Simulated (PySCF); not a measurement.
Gas-phase reaction: InCH₃ + C₂H₆ = In(CH₃)₃

Method: PySCF energies plus ideal-gas RRHO corrections (1 bar). † marks an energy on the PBE0/def2-TZVP geometry and frequencies; other levels use their own. MP2 and CCSD(T) freeze the core. All species are closed-shell singlets. B3LYP is the form with VWN-RPA correlation. In: scalar-relativistic def2 core potential, no spin-orbit coupling. Methyl groups turn as free rotors in In(CH₃)₃. InCH₃: computed as isolated molecules; such fragments, hydroxides, amides, oligomers or adducts are transient or little studied in the gas. MP2 isn't extrapolated to the basis-set limit; its ΔH°(298 K) is 7.1 kJ in def2-SVP and -10.8 kJ in def2-TZVPP. CCSD(T) isn't extrapolated to the basis-set limit. The harmonic model lacks anharmonicity and excited electronic states, which grow with temperature; levels with a mode under 35 cm⁻¹ are left out. Internal rotation in C₂H₆ is treated as a harmonic vibration of one conformer, which makes the entropy rough. Soft modes under 120 cm⁻¹ make the harmonic entropy rough for In(CH₃)₃.

ΔH° and ΔS° at 298 K: B3LYP/def2-TZVP† 34 kJ, -116 J/K; CCSD(T)/def2-SVP† 26 kJ, -116 J/K; MP2/def2-TZVPP† -11 kJ, -116 J/K; PBE0/def2-TZVP 8 kJ, -116 J/K; r2SCAN/def2-TZVP† -1 kJ, -116 J/K.

Task: With the heat capacities included, give log10 K (1 bar) at 500, 1200, 1400, 1600, 2000 K from B3LYP/def2-TZVP†, CCSD(T)/def2-SVP†, MP2/def2-TZVPP†, PBE0/def2-TZVP, r2SCAN/def2-TZVP†.

Result: 
```
T (K)  B3LYP/def2-TZVP†  CCSD(T)/def2-SVP†  MP2/def2-TZVPP†  PBE0/def2-TZVP  r2SCAN/def2-TZVP†
-----  ----------------  -----------------  ---------------  --------------  -----------------
500                -9.5               -8.7             -4.9            -6.9               -5.9
1200               -7.1               -6.8             -5.2            -6.0               -5.6
1400               -6.9               -6.6             -5.2            -5.9               -5.6
1600               -6.6               -6.4             -5.2            -5.8               -5.5
2000               -6.3               -6.1             -5.2            -5.7               -5.4
```
